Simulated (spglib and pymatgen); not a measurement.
**SrEuTe$_{2}$ in R-3m**

Space group R-3m, hexagonal axes (No. 166); a = b = 4.7032 Å, c = 23.0462 Å, α = β = 90.00°, γ = 120.00°

```tsv
atom	site	symmetry	x	y	z
Sr	3b	-3m	0.0000	0.0000	0.5000
Eu	3a	-3m	0.0000	0.0000	0.0000
Te	6c	3m	0.0000	0.0000	0.2517
```

Task: What layers does a cut along (012) meet, and what is the surface unit cell?

Result: Surface mesh 4.703 Å × 8.148 Å, angle 90.0°, area 38.32 Å². The stacking repeats (up to a lateral shift) every 3.840 Å. Layers (atoms within 0.1 Å grouped), per mesh:

```
layer  height (Å)  atoms  gap to next (Å)
-----  ----------  -----  ---------------
1            0.01    Te2             1.92
2            1.93  Sr Eu             1.92
```

Coordinates from mp-1218275 of the Materials Project (computed, not measured). By spglib and pymatgen, symprec 0.01 Å.
